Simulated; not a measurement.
# Refining one setting for GaP (P1, 2 atoms in the cell)

```
GaP
1.0
    0.00000     2.72581     2.72581
    2.72581     0.00000     2.72581
    2.72581     2.72581     0.00000
Ga P
1 1
Cartesian
 -0.00376   0.00453   0.02313
  1.36667   1.35837   1.33978
```

Method: HSE06, default PAW files made with PBE (plane waves).

The starting cell comes from a database of computed structures (which also holds hypothetical and non-ambient phases and stackings), without a prior relaxation at this level. Its atoms were displaced at random from the sites of space group no. 216. The program's pressure includes its estimate of the finite-basis (Pulay) stress. Another mesh or the band path of this cell gives a smaller gap, so this value is not converged in the mesh.

Held fixed: basis.ecutwfc = 420 eV; kpoints.mp_grid.shift = 0.5 0.5 0.5; hamiltonian.xc = hse06; hamiltonian.pseudopotentials = {kind: paw} (the program's default PAW files); scf.occupations.method = gaussian; scf.occupations.width = 0.01 eV.

ΔF is the free energy per atom less that of the last row (8 8 8).

The series runs over kpoints.mp_grid.grid = 4 4 4; 5 5 5; 6 6 6; 7 7 7; 8 8 8.

**Question.** From which setting on does the largest force stay within 0.005 eV/Å of the last one?

**Answer.** From kpoints.mp_grid.grid = 5 5 5 on; the one before it is off by 0.0088 eV/Å. The value it settles on is 0.498 eV/Å at this level of theory and with the other settings as held.

| kpoints.mp_grid.grid | ΔF (meV/atom) | pressure (GPa) | largest force (eV/Å) | gap on the mesh (eV) | k-points |
|---|---|---|---|---|---|
| 4 4 4 | -0.53 | 0.73 | 0.489 | 2.702 | 32 |
| 5 5 5 | -0.08 | 0.73 | 0.496 | 2.504 | 63 |
| 6 6 6 | -0.01 | 0.73 | 0.498 | 2.406 | 108 |
| 7 7 7 | 0.00 | 0.73 | 0.498 | 2.332 | 172 |
| 8 8 8 | 0.00 | 0.73 | 0.498 | 2.295 | 256 |

The gap is read on the k-point mesh of the run and can differ from the gap over the whole zone at this level.

Keys are those of the program.
